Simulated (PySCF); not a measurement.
Ligands exchanged one at a time, Ga N(CH3)2-I. Isolated molecules, 0 K electronic values unless said otherwise. One relaxed conformer stands for each flexible species; it need not be the lowest. Strings in code marks are SMILES.

These are ωB97X-D3(BJ)/def2-TZVP // PBE0-D3(BJ)/def2-SVP (PySCF 2.14.0) values and carry that method's errors. Excitations are Tamm–Dancoff values on a coarser integration grid. The basis has no diffuse functions, so Rydberg states are missing or too high.

```csv
species,S1–T1 gap (TDA) (eV),S1 excitation (TDA) (eV),S1 oscillator strength,brightest of the four lowest singlets (TDA) (eV)
0 of 3 N(CH3)2 replaced by I,0.29,?,0.000,6.00
"1 of 3 N(CH3)2 replaced by I (`C[N](C)[Ga]([I])[N](C)C` (C–N–Ga–I torsion -16°, I–Ga–N–C torsion 161°))",0.35,5.15,0.007,?
2 of 3 N(CH3)2 replaced by I (`C[N](C)[Ga]([I])[I]` (C–N–Ga–I torsion 0°)),0.34,4.88,?,5.52
3 of 3 N(CH3)2 replaced by I,0.37,4.72,0.000,–
```

Question: Fill in the missing entries.

Answer: 
- 0 of 3 N(CH3)2 replaced by I, S1 excitation (TDA) (eV): 5.53
- 1 of 3 N(CH3)2 replaced by I (`C[N](C)[Ga]([I])[N](C)C` (C–N–Ga–I torsion -16°, I–Ga–N–C torsion 161°)), brightest of the four lowest singlets (TDA) (eV): 5.69
- 2 of 3 N(CH3)2 replaced by I (`C[N](C)[Ga]([I])[I]` (C–N–Ga–I torsion 0°)), S1 oscillator strength: 0.001
